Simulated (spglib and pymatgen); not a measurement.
Total pair distribution g(r) of the ideal crystal, all pairs weighted alike, broadened by a Gaussian of σ = 0.08 Å:

(r (Å), g(r)): (1.9, 0.00); (2.0, 0.03); (2.1, 0.59); (2.2, 2.95); (2.3, 3.26); (2.4, 0.84); (2.5, 0.13); (2.6, 0.68); (2.7, 1.23); (2.8, 1.06); (2.9, 2.41); (3.0, 3.01); (3.1, 1.58); (3.2, 0.24); (3.3, 0.01); (3.4, 0.04); (3.5, 0.41); (3.6, 1.04); (3.7, 1.20); (3.8, 1.61); (3.9, 1.15); (4.0, 1.15); (4.1, 0.56); (4.2, 0.10); (4.3, 0.64); (4.4, 2.08); (4.5, 1.47); (4.6, 0.27); (4.7, 0.34); (4.8, 1.17); (4.9, 1.39); (5.0, 0.40); (5.1, 0.21); (5.2, 0.68); (5.3, 1.14); (5.4, 2.30); (5.5, 2.56); (5.6, 1.04); (5.7, 0.29); (5.8, 0.74); (5.9, 0.94); (6.0, 1.24)

Which structure gives this pair distribution?
A. Sc2Si2O7, C2/m (No. 12), a = 6.5204 Å, b = 8.5153 Å, c = 4.6915 Å, α = γ = 90.00°, β = 102.73°
B. PrScSi, I4/mmm (No. 139), a = b = 4.3109 Å, c = 16.0237 Å, α = β = γ = 90.00°
C. Sc(SiNi)2, I4/mmm (No. 139), a = b = 3.8054 Å, c = 9.4903 Å, α = β = γ = 90.00°
D. LaScSi, I4/mmm (No. 139), a = b = 4.3532 Å, c = 16.2853 Å, α = β = γ = 90.00°

C, Sc(SiNi)2, I4/mmm (No. 139), a = b = 3.8054 Å, c = 9.4903 Å, α = β = γ = 90.00°

Other candidates: LaScSi, DFT-relaxed, Materials Project mp-1024951; Sc2Si2O7, DFT-relaxed, Materials Project mp-5594; PrScSi, DFT-relaxed, Materials Project mp-1024960.

Structure: Materials Project mp-3587, relaxed with DFT. Worked out with spglib and pymatgen to 0.01 Å.
